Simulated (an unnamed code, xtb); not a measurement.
One start, two levels: Au2(CH3)2, start arrangement: trans-bent.

```xyz
10

Au    -0.4203    -0.8909    -0.9377
Au     0.4203     0.8909     0.9377
C     -0.6505    -2.9421    -0.4231
H     -0.9923    -3.5011    -1.2948
H      0.3090    -3.3445    -0.0887
H     -1.3867    -3.0368     0.3790
C      0.6505     2.9421     0.4231
H      0.9923     3.5011     1.2948
H      1.3867     3.0368    -0.3790
H     -0.3090     3.3445     0.0887
```
Charge 0, spin multiplicity 1.

With GFN2-xTB as run in xtb 6.7.1 the first stationary point (very flat minimum (lowest mode 10i cm⁻¹; its symmetry is not resolved)) lies 4.58 kcal/mol below the start; the network of the start is kept, and the end is three-dimensional, 9 bonds (2 Au with 2 neighbours, 2 C with 4 neighbours); point group C2h.

Question: What does PBE0-D3(BJ)/def2-TZVP with def2 ECPs, restricted in the unnamed code give from the same start?

Answer: The same connectivity: the first stationary point (minimum) lies 7.73 kcal/mol below the start; the network of the start is kept, and the end is three-dimensional, 9 bonds (2 Au with 2 neighbours, 2 C with 4 neighbours); point group C2h.
Bonds (Å): Au1–Au2 2.608, Au1–C3 2.020, Au2–C7 2.020, C3–H4 1.092, C3–H5 1.089, C3–H6 1.089, C7–H8 1.092, C7–H9 1.089, C7–H10 1.089; angles (°): Au2–Au1–C3 137.2, Au1–Au2–C7 137.2, Au1–C3–H4 106.6, Au1–C3–H5 108.4, Au1–C3–H6 108.4, H4–C3–H5 111.0, H4–C3–H6 111.0, H5–C3–H6 111.2, Au2–C7–H8 106.6, Au2–C7–H9 108.4, Au2–C7–H10 108.4, H8–C7–H9 111.0, H8–C7–H10 111.0, H9–C7–H10 111.2. Spin–orbit coupling is left out, which matters for heavy atoms. Bonds are judged by distance (1.2 times the sum of covalent radii, 1.32 for bridging hydrogen, 1.5 where pieces are held stiffly; atoms across a flat four-ring of two O, N, S or halogen bridges, and doubly bridged s-block atoms, are not joined).
